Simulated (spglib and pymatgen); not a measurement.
Space group Cmcm (No. 63); a = 3.841 Å, b = 13.420 Å, c = 11.523 Å, α = 90.00°, β = 90.00°, γ = 90.00°

| atom | site | symmetry | x | y | z |
|---|---|---|---|---|---|
| Ca | 8f | m.. | 0.0000 | 0.6560 | 0.0611 |
| Ca | 4c | m2m | 0.0000 | 0.1210 | 0.7500 |
| C | 8f | m.. | 0.0000 | 0.2673 | 0.1354 |
| C | 4c | m2m | 0.0000 | 0.2573 | 0.2500 |
| Cl | 4c | m2m | 0.0000 | 0.5293 | 0.2500 |
| Cl | 4a | 2/m.. | 0.0000 | 0.0000 | 0.0000 |

Describe the stacking of atomic layers parallel to (110) and the surface mesh of an ideal cut.

Surface mesh 6.979 Å × 11.523 Å, angle 90.0°, area 80.42 Å². The stacking repeats (up to a lateral shift) every 3.692 Å. Layers (atoms within 0.1 Å grouped), per mesh:

| layer | height (Å) | atoms | gap to next (Å) |
|---|---|---|---|
| 1 | 0.00 | Ca | 0.45 |
| 2 | 0.45 | Cl2 | 0.45 |
| 3 | 0.89 | Ca | 0.53 |
| 4 | 1.42 | C3 | 0.30 |
| 5 | 1.72 | Ca2 | 0.47 |
| 6 | 2.18 | Cl | 0.22 |
| 7 | 2.40 | Cl | 0.47 |
| 8 | 2.87 | Ca2 | 0.30 |
| 9 | 3.16 | C3 | 0.53 |

The structure is the DFT-relaxed one (GGA, GGA+U or r2SCAN) of Materials Project entry mp-28160. Worked out with spglib and pymatgen to 0.01 Å.
